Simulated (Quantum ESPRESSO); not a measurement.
**Quantum ESPRESSO run on Y₃PbC (P1, 5 atoms in the cell): self-consistent single point**

Computed with PBEsol, GBRV 1.5 ultrasoft (PBESOL) pseudopotentials (plane waves; Quantum ESPRESSO).

The input file:

```fortran
&CONTROL
 calculation = 'scf'
 outdir = './work'
 pseudo_dir = './'
 tprnfor = .true.
 tstress = .true.
/
&SYSTEM
 ibrav = 0
 celldm(1) = 9.277667101
 nat = 5
 ntyp = 3
 ecutwfc = 40
 ecutrho = 320
 occupations = 'smearing'
 smearing = 'gaussian'
 degauss = 0.0036749
/
&ELECTRONS
 conv_thr = 1.0d-10
/
ATOMIC_SPECIES
Y     88.9058  y_pbesol_v1.4.uspp.F.UPF
Pb   207.2000  pb_pbesol_v1.uspp.F.UPF
C     12.0110  c_pbesol_v1.2.uspp.F.UPF
ATOMIC_POSITIONS {crystal}
Y     0.491763000   -0.009863000    0.506040000
Y     0.000637000    0.491106000    0.492203000
Y     0.505588000    0.506348000   -0.001123000
Pb   -0.004322000    0.002494000    0.004441000
C     0.506334000    0.509915000    0.498439000
K_POINTS {automatic}
4 4 4  0 0 0
CELL_PARAMETERS {alat}
   1.000000000     0.000000000     0.000000000
   0.000000000     1.000000000     0.000000000
   0.000000000     0.000000000     1.000000000
```

The program printed (abridged):

```
     G-vector sticks info
     --------------------
     sticks:   dense  smooth     PW     G-vecs:    dense   smooth      PW
     Sum        2201    1093    333                77053    27201    4457

     bravais-lattice index     =            0
     lattice parameter (alat)  =       9.2777  a.u.
     unit-cell volume          =     798.5762 (a.u.)^3
     number of atoms/cell      =            5
     number of atomic types    =            3
     number of electrons       =        51.00
     number of Kohn-Sham states=           31
     kinetic-energy cutoff     =      40.0000  Ry
     charge density cutoff     =     320.0000  Ry
     scf convergence threshold =      1.0E-10
     mixing beta               =       0.7000
     number of iterations used =            8  plain     mixing
     Exchange-correlation= SLA  PW   PSX  PSC
                           (   1   4  10   8   0   0   0)

     crystal axes: (cart. coord. in units of alat)
               a(1) = (   1.000000   0.000000   0.000000 )
               a(2) = (   0.000000   1.000000   0.000000 )
               a(3) = (   0.000000   0.000000   1.000000 )

     reciprocal axes: (cart. coord. in units 2 pi/alat)
               b(1) = (  1.000000  0.000000  0.000000 )
               b(2) = (  0.000000  1.000000  0.000000 )
               b(3) = (  0.000000  0.000000  1.000000 )

     ./y_pbesol_v1.4.uspp.F.UPF
     Pseudo is Ultrasoft + core correction, Zval = 11.0
     Using radial grid of  885 points,  6 beta functions with:
     Q(r) pseudized with  8 coefficients,  rinner =    1.200   1.200   1.200
                                                       1.200   1.200

     ./pb_pbesol_v1.uspp.F.UPF
     Pseudo is Ultrasoft + core correction, Zval = 14.0
     Using radial grid of  899 points,  6 beta functions with:
     Q(r) pseudized with  6 coefficients,  rinner =    1.000   1.000   1.000
                                                       1.000   1.000

     ./c_pbesol_v1.2.uspp.F.UPF
     Pseudo is Ultrasoft + core correction, Zval =  4.0
     Using radial grid of  721 points,  4 beta functions with:
     Q(r) pseudized with  8 coefficients,  rinner =    1.100   1.100   1.100

     atomic species   valence    mass     pseudopotential
     Y                11.00    88.90580     Y ( 1.00)
     Pb               14.00   207.20000     Pb( 1.00)
     C                 4.00    12.01100     C ( 1.00)

     No symmetry found

   Cartesian axes

     site n.     atom                  positions (alat units)
         1        Y      tau(   1) = (   0.4917630  -0.0098630   0.5060400  )
         2        Y      tau(   2) = (   0.0006370   0.4911060   0.4922030  )
         3        Y      tau(   3) = (   0.5055880   0.5063480  -0.0011230  )
         4        Pb     tau(   4) = (  -0.0043220   0.0024940   0.0044410  )
         5        C      tau(   5) = (   0.5063340   0.5099150   0.4984390  )

     number of k points=    36  Gaussian smearing, width (Ry)=  0.0037
                       cart. coord. in units 2pi/alat
        k(    1) = (   0.0000000   0.0000000   0.0000000), wk =   0.0312500
        k(    2) = (   0.0000000   0.0000000   0.2500000), wk =   0.0625000
        k(    3) = (   0.0000000   0.0000000  -0.5000000), wk =   0.0312500
   [... 33 lines left out ...]

     Dense  grid:    77053 G-vectors     FFT dimensions: (  54,  54,  54)

     Smooth grid:    27201 G-vectors     FFT dimensions: (  40,  40,  40)

     Initial potential from superposition of free atoms

     starting charge      50.9855, renormalised to      51.0000

     negative rho (up, down):  1.593E-02 0.000E+00

     Self-consistent Calculation

     iteration #  1     ecut=    40.00 Ry     beta= 0.70
     Davidson diagonalization with overlap
     ethr =  1.00E-02,  avg # of iterations =  2.0

     negative rho (up, down):  1.663E-02 0.000E+00

     total energy              =    -452.74568665 Ry
     estimated scf accuracy    <       1.42387201 Ry

     iteration #  2     ecut=    40.00 Ry     beta= 0.70
     Davidson diagonalization with overlap
     ethr =  2.79E-03,  avg # of iterations =  4.6

     negative rho (up, down):  1.736E-02 0.000E+00

     total energy              =    -452.76915986 Ry
     estimated scf accuracy    <       5.04545485 Ry

     iteration #  3     ecut=    40.00 Ry     beta= 0.70
     Davidson diagonalization with overlap
     ethr =  2.79E-03,  avg # of iterations =  4.6

     negative rho (up, down):  1.749E-02 0.000E+00

     total energy              =    -453.56309850 Ry
     estimated scf accuracy    <       0.02509462 Ry

   [... 11 blocks of this kind left out ...]

     iteration # 15     ecut=    40.00 Ry     beta= 0.70
     Davidson diagonalization with overlap
     ethr =  4.74E-13,  avg # of iterations = 10.9

     negative rho (up, down):  1.788E-02 0.000E+00

     total energy              =    -453.56221874 Ry
     estimated scf accuracy    <          1.8E-10 Ry

     iteration # 16     ecut=    40.00 Ry     beta= 0.70
     Davidson diagonalization with overlap
     ethr =  3.51E-13,  avg # of iterations =  2.1

     negative rho (up, down):  1.788E-02 0.000E+00

     End of self-consistent calculation

          k = 0.0000 0.0000 0.0000 (  3407 PWs)   bands (ev):

   -30.8461 -30.7457 -30.7345 -11.1625 -11.1569 -11.1544 -10.8794 -10.8722
   -10.8685 -10.5735 -10.5713 -10.5647  -4.8794  -4.8791  -4.8783  -4.8685
    -4.8681   1.4170   2.6705  10.4080  10.4832  10.5053  10.6158  10.6382
    11.1029  11.1084  11.1378  12.2090  12.2792  12.3038  12.6844

          k = 0.0000 0.0000 0.2500 (  3431 PWs)   bands (ev):

   -30.8327 -30.7559 -30.7375 -11.1234 -11.1132 -11.0962 -10.9069 -10.8879
   -10.8673 -10.6641 -10.6025 -10.5924  -4.8788  -4.8727  -4.8719  -4.8630
    -4.8610   1.7632   2.8535   8.8497   9.9878  10.2977  10.3357  10.4951
    10.5715  11.1030  11.3630  11.8159  13.1848  13.2064  14.0645

   [... 34 blocks of this kind left out ...]

     the Fermi energy is    11.7793 ev

!    total energy              =    -453.56221874 Ry
     estimated scf accuracy    <          1.5E-11 Ry
     smearing contrib. (-TS)   =      -0.00035002 Ry
     internal energy E=F+TS    =    -453.56186872 Ry

     The total energy is F=E-TS. E is the sum of the following terms:
     one-electron contribution =     -76.78334200 Ry
     hartree contribution      =      63.38449201 Ry
     xc contribution           =    -148.40360971 Ry
     ewald contribution        =    -291.75940900 Ry

     convergence has been achieved in  16 iterations

     negative rho (up, down):  1.788E-02 0.000E+00

     Forces acting on atoms (cartesian axes, Ry/au):

     atom    1 type  1   force =     0.00943960    0.02345174   -0.00667860
     atom    2 type  1   force =     0.00077183    0.00624851    0.00803310
     atom    3 type  1   force =    -0.00511005   -0.01011942    0.00045485
     atom    4 type  2   force =     0.00357134   -0.00073442   -0.00350620
     atom    5 type  3   force =    -0.00867272   -0.01884640    0.00169684

     Total force =     0.037087     Total SCF correction =     0.000003

     negative rho (up, down):  1.788E-02 0.000E+00
          total   stress  (Ry/bohr**3)                   (kbar)     P=      -24.94
  -0.00018569  -0.00000207   0.00000282          -27.32       -0.30        0.42
  -0.00000207  -0.00014872  -0.00000081           -0.30      -21.88       -0.12
   0.00000282  -0.00000081  -0.00017420            0.42       -0.12      -25.63

   JOB DONE.
```

The run converged in 16 iterations.

The starting cell comes from a database of computed structures (which also holds hypothetical and non-ambient phases and stackings), without a prior relaxation at this level. Its atoms were displaced at random from the sites of space group no. 221.

Cost on one core of a shared machine: roughly 4 min.
